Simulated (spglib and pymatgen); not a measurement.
Film: NdAgAs2, P4/nmm, origin choice 1 (No. 129), a = b = 4.0310 Å, c = 10.7043 Å, α = β = γ = 90.00°.

Substrate: TiO2, P4₂/mnm (No. 136), a = b = 4.5998 Å, c = 2.9592 Å, α = β = γ = 90.00°; face (001).

**Question.** How well do low-index faces of NdAgAs2 match TiO2 (001)? Give a small common cell within about 3 % in length and 1 % in angle.

**Answer.** Several could match; the one computed here: lattice matching after Zur and McGill, cells up to 250 Å², about 3 % in length and 1 % in angle, strain as put on the film; geometry alone, chemistry at the interface ignored.

```json
[
 {"film face": "(001)", "film meshes": "5", "substrate meshes": "4", "area (Å²)": "84.6", "side 1 (Å)": "9.20", "side 2 (Å)": "9.20", "angle (°)": "90.0", "strain 1 (%)": "+2.1", "strain 2 (%)": "+2.1"},
 {"film face": "(100)", "film meshes": "none", "substrate meshes": "–", "area (Å²)": "–", "side 1 (Å)": "–", "side 2 (Å)": "–", "angle (°)": "–", "strain 1 (%)": "–", "strain 2 (%)": "–"},
 {"film face": "(110)", "film meshes": "none", "substrate meshes": "–", "area (Å²)": "–", "side 1 (Å)": "–", "side 2 (Å)": "–", "angle (°)": "–", "strain 1 (%)": "–", "strain 2 (%)": "–"},
 {"film face": "(101)", "film meshes": "none", "substrate meshes": "–", "area (Å²)": "–", "side 1 (Å)": "–", "side 2 (Å)": "–", "angle (°)": "–", "strain 1 (%)": "–", "strain 2 (%)": "–"}
]
```

TiO2: Coordinates from mp-2657 of the Materials Project (computed, not measured).

The structure is the DFT-relaxed one (GGA, GGA+U or r2SCAN) of Materials Project entry mp-10816. (spglib and pymatgen; tolerance 0.01 Å.)
